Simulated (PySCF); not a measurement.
Isomers of C3H4O. Gas-phase values, no solvent. One relaxed conformer stands for each flexible species; it need not be the lowest. Strings in code marks are SMILES.

The four lowest singlet excitations (Tamm–Dancoff). Computed with PBE-D3(BJ)/def2-TZVP (PySCF). Excitations are Tamm–Dancoff values on a coarser integration grid. The basis has no diffuse functions, so Rydberg states are missing or too high.

```tsv
state	energy (eV)	wavelength (nm)	oscillator strength
S1	3.14	395	0.000
S2	5.89	211	0.001
S3	6.43	193	0.336
S4	6.73	184	0.000
```

### Question
Name which member gives these states.
A. `OC1=CC1` (H–O–C–C torsion 180°)
B. `C1[C@@H]2O[C@H]12`
C. `C#COC`
D. `C=CC=O` (C–C–C–O torsion 180°)

### Answer
D, `C=CC=O` (C–C–C–O torsion 180°)
